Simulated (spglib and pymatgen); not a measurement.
**Ho5SbPd2 in I4/mcm**

Space group I4/mcm (No. 140); a = 7.684 Å, b = 7.684 Å, c = 13.552 Å, α = 90.00°, β = 90.00°, γ = 90.00°

```tsv
atom	site	symmetry	x	y	z
Ho	4c	4/m..	0.0000	0.0000	0.0000
Ho	16l	..m	0.3444	0.1556	0.1423
Sb	4a	422	0.0000	0.0000	0.2500
Pd	8h	m.2m	0.1367	0.3633	0.0000
```

Task: Describe the stacking of atomic layers parallel to (110) and the surface mesh of an ideal cut.

Result: Surface mesh 8.685 Å × 8.685 Å, angle 102.6°, area 73.63 Å². The stacking repeats (up to a lateral shift) every 5.433 Å. Layers (atoms within 0.1 Å grouped), per mesh:

| layer | height (Å) | atoms | gap to next (Å) |
|---|---|---|---|
| 1 | 0.00 | Ho4 Pd2 | 1.49 |
| 2 | 1.49 | Pd | 0.21 |
| 3 | 1.69 | Ho2 | 1.03 |
| 4 | 2.72 | Ho2 Sb2 | 1.03 |
| 5 | 3.74 | Ho2 | 0.21 |
| 6 | 3.95 | Pd | 1.49 |

Coordinates from mp-1212203 of the Materials Project (computed, not measured). (spglib and pymatgen; tolerance 0.01 Å.)
